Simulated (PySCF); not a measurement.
Gas-phase reaction: TeO2 + 2 NO + 2 F2 = TeF4 + 2 NO2

Computed with PySCF (xtb for GFN2) and rigid-rotor harmonic-oscillator thermochemistry at 1 bar. † marks an energy on the PBE0/def2-TZVP geometry and frequencies; other levels use their own. MP2 freezes the core. Open shells (unrestricted): NO (multiplicity 2), NO2 (multiplicity 2); the rest are closed-shell singlets. GFN2 has no spin-polarisation term. Spin-orbit splitting is ignored; it lowers the true energy and changes the entropy of NO. Te: scalar-relativistic def2 core potential, no spin-orbit coupling. MP2 isn't extrapolated to the basis-set limit. Warning, point group unlike the PBE0 one: TeF4 (GFN2-xTB).

```csv
level,"ΔH°(298 K), kJ"
BLYP/def2-TZVP†,-1001
GFN2-xTB,(withheld)
MP2/def2-SVP†,-1019
MP2/def2-TZVPP†,(withheld)
PBE0/def2-SVP†,-1083
PBE0/def2-TZVP,-1078
ωB97X-V/def2-TZVP†,(withheld)
```

Q: Some entries are withheld; supply them.

A: 
- GFN2-xTB, ΔH°(298 K), kJ: -1216
- MP2/def2-TZVPP†, ΔH°(298 K), kJ: -1023
- ωB97X-V/def2-TZVP†, ΔH°(298 K), kJ: -1050
